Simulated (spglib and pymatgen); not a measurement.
```cif
data_HoY
_chemical_formula_sum 'Y1 Ho1'
_space_group_name_H-M_alt 'P-6m2'
_space_group_IT_number 187
_space_group_name_Hall 'P -6 2'
_cell_length_a 3.61105
_cell_length_b 3.61105
_cell_length_c 5.79925
_cell_angle_alpha 90.000
_cell_angle_beta 90.000
_cell_angle_gamma 120.000
loop_
_atom_site_label
_atom_site_type_symbol
_atom_site_symmetry_multiplicity
_atom_site_Wyckoff_symbol
_atom_site_fract_x
_atom_site_fract_y
_atom_site_fract_z
_atom_site_occupancy
Y1 Y 1 a 0.00000 0.00000 0.00000 1
Ho1 Ho 1 d 0.33333 0.66667 0.50000 1
```

Task: Decompose the zone-centre vibrations into irreducible representations and say which are IR or Raman active.

Result: Point group -6m2, 2 atoms in the primitive cell, 6 modes. Γ = 2E' + 2A2''. Acoustic: E' + A2''. IR active: E' + A2''. Raman active: E'. Silent: none. (Labels as in phonopy's character tables, standard setting.)

Coordinates from mp-1215900 of the Materials Project (computed, not measured). Worked out with spglib and pymatgen to 0.01 Å.
